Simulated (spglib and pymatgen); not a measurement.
Space group Pnma (No. 62); a = 7.3562 Å, b = 15.0758 Å, c = 7.5159 Å, α = β = γ = 90.00°

```csv
atom,site,symmetry,x,y,z
Ce,8d,1,0.4885,0.0909,0.1785
Ce,8d,1,0.1654,0.6217,0.1654
Ce,4c,.m.,0.1781,0.2500,0.0265
Rh,4c,.m.,0.0279,0.2500,0.6220
Rh,8d,1,0.1871,0.0394,0.9662
Rh,4c,.m.,0.3070,0.2500,0.3591
```

Do the factor-group analysis of the Γ-point phonons.

Point group mmm, 36 atoms in the primitive cell, 108 modes. Γ = 15Ag + 12B1g + 15B2g + 12B3g + 12Au + 15B1u + 12B2u + 15B3u. Acoustic: B1u + B2u + B3u. IR active: 14B1u + 11B2u + 14B3u. Raman active: 15Ag + 12B1g + 15B2g + 12B3g. Silent: 12Au. (Labels as in phonopy's character tables, standard setting.)

Which tensor components does the point group allow?


| Item | Value |
|---|---|
| Point group | mmm |
| Centre of inversion | yes |
| Chiral (Sohncke) group | no |
| Spontaneous polarisation | forbidden |
| Dielectric tensor | 3 independent; non-zero ε11, ε22, ε33 |
| Piezoelectric tensor | all zero |
| Elastic tensor | 9 independent; non-zero C11, C12, C13, C22, C23, C33, C44, C55, C66 |

(Cartesian frame: a along x, b in the xy plane; Voigt indices.)

Structure: Materials Project mp-680602, relaxed with DFT. Worked out with spglib and pymatgen to 0.01 Å.
